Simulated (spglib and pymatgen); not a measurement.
## Tm2Fe17C3 structure problem

A powder of Tm2Fe17C3 is trigonal.

Simulated powder pattern, Fe Kα, λ = 1.93735 Å (kinematic, ideal powder, no thermal factors, no anomalous dispersion; the 18 strongest lines at most, above 1 %, up to 2θ = 90°):

| 2θ (°) | I/Imax (%) |
|---|---|
| 37.82 | 49 |
| 39.32 | 13 |
| 41.37 | 14 |
| 44.41 | 9.4 |
| 46.00 | 42 |
| 47.79 | 31 |
| 53.64 | 74 |
| 54.10 | 100 |
| 55.25 | 22 |
| 55.46 | 34 |
| 55.70 | 15 |
| 61.01 | 12 |
| 72.11 | 7.2 |
| 74.83 | 7.4 |
| 79.68 | 23 |
| 80.03 | 13 |
| 80.63 | 13 |
| 80.80 | 21 |

### Question
What lattice and cell parameters give these lines?

### Answer
Centring R, a = 8.588 Å, b = 8.588 Å, c = 12.491 Å, α = 90.00°, β = 90.00°, γ = 120.00°. Lines: 37.82° (1 1 -2 3), 39.32° (1 0 -1 4), 41.37° (2 1 -3 1), 44.41° (1 2 -3 2), 46.00° (3 0 -3 0), 47.79° (0 2 -2 4), 53.64° (2 2 -4 0), 54.10° (3 0 -3 3)+(0 3 -3 3), 55.25° (2 1 -3 4), 55.46° (0006), 55.70° (2 0 -2 5), 61.01° (2 2 -4 3), 72.11° (2 3 -5 2), 74.83° (0 3 -3 6)+(3 0 -3 6), 79.68° (1 4 -5 3)+(4 1 -5 3), 80.03° (2 1 -3 7), 80.63° (3 2 -5 4), 80.80° (2 2 -4 6). The structure behind the pattern has space group R-3m, hexagonal axes (No. 166); the lines alone need not fix it.

Coordinates from mp-1191478 of the Materials Project (computed, not measured). Analysis: spglib and pymatgen, 0.01 Å.
